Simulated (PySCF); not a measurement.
Gas-phase reaction: 2 InH + 3 Br2 → 2 InBr3 + 2 H

Method: PySCF energies plus ideal-gas RRHO corrections (1 bar). † marks an energy on the PBE0/def2-TZVP geometry and frequencies; other levels use their own. MP2 freezes the core. Open shells (unrestricted): H (multiplicity 2); the rest are closed-shell singlets. In: scalar-relativistic def2 core potential, no spin-orbit coupling. Br: all electrons, no relativistic terms. InH: computed as isolated molecules; such fragments, hydroxides, amides, oligomers or adducts are transient or little studied in the gas. MP2 isn't extrapolated to the basis-set limit.

MP2/def2-SVP† gives ΔH°(298 K) = -767 kJ.

Task: What do r2SCAN/def2-TZVP†, PBE0/def2-TZVP, BLYP/def2-TZVP† give?

Result: r2SCAN/def2-TZVP†: -633 kJ; PBE0/def2-TZVP: -601 kJ; BLYP/def2-TZVP†: -447 kJ. For scale, ΔH°(298 K) is -767 kJ at this level, -599 kJ at ωB97M-V/def2-TZVP†, and runs from -767 to -255 kJ over the 18 levels computed.
